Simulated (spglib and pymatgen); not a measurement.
Space group Immm (No. 71); a = 4.461 Å, b = 6.934 Å, c = 14.627 Å, α = β = γ = 90.00°

| atom | site | symmetry | x | y | z |
|---|---|---|---|---|---|
| Er | 2a | mmm | 0.0000 | 0.0000 | 0.0000 |
| Er | 4j | mm2 | 0.0000 | 0.5000 | 0.1311 |
| Cu | 8l | m.. | 0.0000 | 0.3111 | 0.3280 |
| Sn | 4i | mm2 | 0.0000 | 0.0000 | 0.2157 |
| Sn | 4h | m2m | 0.0000 | 0.2035 | 0.5000 |

In the conventional cell, repeated periodically, the Er atom at (0.0000, 0.0000, 0.0000) of the first cell is removed; no atom relaxes.

What space group results, and how do the sites split?

Orthorhombic, point group mmm (order 8, from 8), Pearson symbol oP21. Geometry alone; nothing is said of energy. Sites in one of the equivalent settings:

Space group Pmmm (No. 47); a = 4.461 Å, b = 6.934 Å, c = 14.627 Å, α = 90.00°, β = 90.00°, γ = 90.00°

```
atom  site  symmetry       x       y       z
----  ----  --------  ------  ------  ------
Er      2r       mm2  0.0000  0.5000  0.1311
Er      2s       mm2  0.5000  0.0000  0.3689
Cu      4v       m..  0.5000  0.1889  0.1720
Cu      4u       m..  0.0000  0.3111  0.3280
Sn      2t       mm2  0.5000  0.5000  0.2843
Sn      2q       mm2  0.0000  0.0000  0.2157
Sn      2o       m2m  0.5000  0.2965  0.0000
Er      1h       mmm  0.5000  0.5000  0.5000
Sn      2n       m2m  0.0000  0.2035  0.5000
```

Coordinates from mp-1095537 of the Materials Project (computed, not measured). Worked out with spglib and pymatgen to 0.01 Å.
